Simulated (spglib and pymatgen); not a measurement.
## Sr(BS2)2 in P2₁/c

Space group P2₁/c (No. 14); a = 6.5084 Å, b = 14.2012 Å, c = 6.1203 Å, α = γ = 90.00°, β = 109.87°

```csv
atom,site,symmetry,x,y,z
Sr,4e,1,0.6884,0.3968,0.3039
B,4e,1,0.0344,0.0839,0.4302
B,4e,1,0.2289,0.2279,0.1781
S,4e,1,0.2323,0.5075,0.1427
S,4e,1,0.4137,0.2610,0.4918
S,4e,1,0.1292,0.0998,0.1687
S,4e,1,0.0275,0.8042,0.4404
```

Problem. How many optical modes are there at Γ, of which symmetry, and which show in IR and Raman spectra?

Solution. Point group 2/m, 28 atoms in the primitive cell, 84 modes. Γ = 21Ag + 21Bg + 21Au + 21Bu. Acoustic: Au + 2Bu. IR active: 20Au + 19Bu. Raman active: 21Ag + 21Bg. Silent: none. (Labels as in phonopy's character tables, standard setting.)

Coordinates from mp-8947 of the Materials Project (computed, not measured). (spglib and pymatgen; tolerance 0.01 Å.)
